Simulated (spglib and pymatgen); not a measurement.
A powder of LaAlGe is tetragonal.

Simulated powder pattern, Cu Kα, λ = 1.54184 Å (kinematic, ideal powder, no thermal factors, no anomalous dispersion; the 18 strongest lines at most, above 1 %, up to 2θ = 90°):

```json
[
 {"2θ (°)": "21.18", "I/Imax (%)": "9.2"},
 {"2θ (°)": "24.15", "I/Imax (%)": "11"},
 {"2θ (°)": "27.29", "I/Imax (%)": "41"},
 {"2θ (°)": "31.35", "I/Imax (%)": "100"},
 {"2θ (°)": "36.75", "I/Imax (%)": "46"},
 {"2θ (°)": "41.26", "I/Imax (%)": "37"},
 {"2θ (°)": "47.93", "I/Imax (%)": "21"},
 {"2θ (°)": "48.37", "I/Imax (%)": "6.9"},
 {"2θ (°)": "50.17", "I/Imax (%)": "15"},
 {"2θ (°)": "56.43", "I/Imax (%)": "26"},
 {"2θ (°)": "59.77", "I/Imax (%)": "12"},
 {"2θ (°)": "65.06", "I/Imax (%)": "17"},
 {"2θ (°)": "69.05", "I/Imax (%)": "20"},
 {"2θ (°)": "70.79", "I/Imax (%)": "9.5"},
 {"2θ (°)": "72.26", "I/Imax (%)": "6.2"},
 {"2θ (°)": "75.72", "I/Imax (%)": "4.3"},
 {"2θ (°)": "80.01", "I/Imax (%)": "4.6"},
 {"2θ (°)": "86.76", "I/Imax (%)": "7.8"}
]
```

Problem. What lattice and cell parameters give these lines?

Solution. Centring I, a = 4.376 Å, b = 4.376 Å, c = 14.743 Å, α = 90.00°, β = 90.00°, γ = 90.00°. Lines: 21.18° (101), 24.15° (004), 27.29° (103), 31.35° (112), 36.75° (105), 41.26° (200), 47.93° (107), 48.37° (204), 50.17° (213), 56.43° (215), 59.77° (220), 65.06° (217), 69.05° (312), 70.79° (1 1 10), 72.26° (305), 75.72° (219), 80.01° (307), 86.76° (325). The structure behind the pattern has space group I4₁md (No. 109); the lines alone need not fix it.

Structure: Materials Project mp-11511, relaxed with DFT. Worked out with spglib and pymatgen to 0.01 Å.
